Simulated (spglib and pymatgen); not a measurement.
Total pair distribution g(r) of the ideal crystal, all pairs weighted alike, broadened by a Gaussian of σ = 0.08 Å:

```
r (Å) | g(r)
      1.7 |  0.00
      1.8 |  0.02
      1.9 | #### 0.35
      2.0 | ###################### 1.74
      2.1 | ############################## 2.40
      2.2 | ############## 1.10
      2.3 | ####### 0.58
      2.4 | ################ 1.26
      2.5 | ############# 1.01
      2.6 | ######### 0.70
      2.7 | ########## 0.82
      2.8 | ################## 1.45
      2.9 | ############################ 2.27
      3.0 | ######################## 1.93
      3.1 | ############ 1.00
      3.2 | ########## 0.82
      3.3 | ############## 1.08
      3.4 | ############# 1.01
      3.5 | ########## 0.77
      3.6 | ####### 0.55
      3.7 | ##### 0.40
      3.8 | ######## 0.60
      3.9 | ######### 0.75
      4.0 | ############### 1.19
      4.1 | #################### 1.60
      4.2 | ############## 1.15
      4.3 | ########### 0.85
      4.4 | ####### 0.57
      4.5 | ######## 0.61
      4.6 | ######### 0.71
      4.7 | ########### 0.90
      4.8 | #################### 1.57
      4.9 | ######################## 1.91
      5.0 | ################# 1.35
      5.1 | ########### 0.91
      5.2 | ######### 0.73
      5.3 | ####### 0.53
      5.4 | ####### 0.59
      5.5 | ########### 0.91
      5.6 | ############### 1.19
      5.7 | ################# 1.39
      5.8 | ################### 1.54
      5.9 | ############## 1.13
      6.0 | ############### 1.18
```

**Question.** To which candidate does the pair distribution belong?
A) Sr3ZnIrO6, R-3c, hexagonal axes (No. 167), a = b = 9.6860 Å, c = 11.4198 Å, α = β = 90.00°, γ = 120.00°
B) Ba3ZnIr2O9, P6₃/mmc (No. 194), a = b = 5.8598 Å, c = 14.4781 Å, α = β = 90.00°, γ = 120.00°
C) Sr4Zn(IrO4)3, P-1 (No. 2), a = 5.6431 Å, b = 5.6740 Å, c = 7.9644 Å, α = 89.57°, β = 89.91°, γ = 89.95°
D) La2ZnIrO6, P2₁/c (No. 14), a = 5.5902 Å, b = 5.8229 Å, c = 9.7279 Å, α = γ = 90.00°, β = 124.98°

**Answer.** D, La2ZnIrO6, P2₁/c (No. 14), a = 5.5902 Å, b = 5.8229 Å, c = 9.7279 Å, α = γ = 90.00°, β = 124.98°

Other candidates: Sr3ZnIrO6, DFT-relaxed, Materials Project mp-6723; Sr4Zn(IrO4)3, DFT-relaxed, Materials Project mp-1218538; Ba3ZnIr2O9, DFT-relaxed, Materials Project mp-542939.

Coordinates from mp-6152 of the Materials Project (computed, not measured). Worked out with spglib and pymatgen to 0.01 Å.
